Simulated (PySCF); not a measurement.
Zr(OH)4 (H₄O₄Zr), SMILES [OH][Zr]([OH])([OH])[OH], multiplicity 1.

Coordinates come from a PBE-D3(BJ)/def2-SVP optimisation. The spin state was assumed, not searched. The isomer is the one that the SMILES or the coordinates give; other isomers of the formula were not compared. The def2 effective core potentials stand for the cores of Zr; spin–orbit coupling is left out. The values are those of a single conformer.

All values below come from PySCF with PBE-D3(BJ)/def2-SVP.

Frequencies are harmonic and unscaled.

Modes within 1.5 cm⁻¹ of each other (mostly degenerate sets) share a row, with their intensities summed.

```csv
mode,ν (cm⁻¹),IR (km/mol),moving atoms (share of kinetic energy)
1–3,106,0.0,"H 88 %, O 12 %"
4–6,162,209.3,"H 51 %, O 35 %, Zr 14 %"
7–8,168,0.0,O 97 %
9–10,217,0.0,H 97 %
11–13,254,1106.9,"H 48 %, O 46 %"
14,696,0.0,O 94 %
15–17,699,604.1,"O 73 %, Zr 23 %"
18–20,3892,851.7,H 94 %
21,3898,0.0,H 94 %
```
